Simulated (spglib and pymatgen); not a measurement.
## LiVSnO4: a form to analyse

The cell below is in an arbitrary setting: basis, origin, orientation and order of atoms are not standard.

```yaml
crystal:
  lattice:
    - [-3.02488, 3.13928, 4.45261]
    - [-6.04975, 6.27856, 0.00000]
    - [3.02488, -9.41784, 4.45261]
  atoms:
    - { symbol: Li, position: [0.11791, 0.57612, 0.53588] }
    - { symbol: Li, position: [0.10887, 0.33064, 0.03588] }
    - { symbol: O, position: [0.57547, 0.24805, 0.80302] }
    - { symbol: O, position: [0.11609, 0.18662, 0.75506] }
    - { symbol: O, position: [0.55445, 0.74826, 0.31670] }
    - { symbol: O, position: [0.67233, 0.15850, 0.25506] }
    - { symbol: O, position: [0.10975, 0.17949, 0.26874] }
    - { symbol: O, position: [0.11069, 0.72014, 0.81670] }
    - { symbol: O, position: [0.11703, 0.72727, 0.30302] }
    - { symbol: O, position: [0.65131, 0.65871, 0.76874] }
    - { symbol: Sn, position: [0.61339, 0.45338, 0.78588] }
    - { symbol: Sn, position: [0.11339, 0.95338, 0.28588] }
    - { symbol: V, position: [0.61339, 0.45338, 0.28588] }
    - { symbol: V, position: [0.11339, 0.45338, 0.78588] }
```

Task: Determine the space group and list the independent atoms.

Result: Orthorhombic, point group mmm, Pearson symbol oI28; the primitive cell holds 14 atoms. Sites, in one of the equivalent choices of origin:

Space group Imma (No. 74); a = 6.0498 Å, b = 6.2786 Å, c = 8.9052 Å, α = β = γ = 90.00°

```tsv
atom	site	symmetry	x	y	z
Li	4e	mm2	0.0000	0.7500	0.1273
V	4c	.2/m.	0.2500	0.2500	0.2500
Sn	4b	2/m..	0.0000	0.0000	0.5000
O	8i	.m.	0.2671	0.2500	0.0104
O	8h	m..	0.0000	0.0308	0.2641
```

Structure: Materials Project mp-850189, relaxed with DFT. Worked out with spglib and pymatgen to 0.01 Å.
